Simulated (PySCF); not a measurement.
A series of substituents X on one scaffold: SiH2(OH)-X. Isolated molecules, 0 K electronic values unless said otherwise. One relaxed conformer stands for each flexible species; it need not be the lowest. Strings in code marks are SMILES.

Calculation: PBE0-D4/def2-TZVP (PySCF). All candidates: neutral, multiplicity 1. Delta-SCF ions had no search for a lower state. 

- vertical ionisation energy (Delta-SCF) = 11.22 eV
- HOMO–LUMO gap = 9.06 eV
- HOMO = -8.88 eV

Question: Identify which member has these values.
A. `CN[SiH2]O` (C–N–Si–O torsion 83°, N–Si–O–H torsion -73°)
B. `O[SiH2]Br` (H–O–Si–Br torsion 58°)
C. `O[SiH2][SeH]` (H–O–Si–Se torsion 47°, O–Si–Se–H torsion -98°)
D. `O[SiH2]Cl` (H–O–Si–Cl torsion 61°)

Answer: D, `O[SiH2]Cl` (H–O–Si–Cl torsion 61°). The others give `O[SiH2][SeH]` (H–O–Si–Se torsion 47°, O–Si–Se–H torsion -98°): 9.54 eV, 7.14 eV, -7.27 eV; `CN[SiH2]O` (C–N–Si–O torsion 83°, N–Si–O–H torsion -73°): 9.17 eV, 7.62 eV, -6.98 eV; `O[SiH2]Br` (H–O–Si–Br torsion 58°): 10.73 eV, 8.49 eV, -8.41 eV
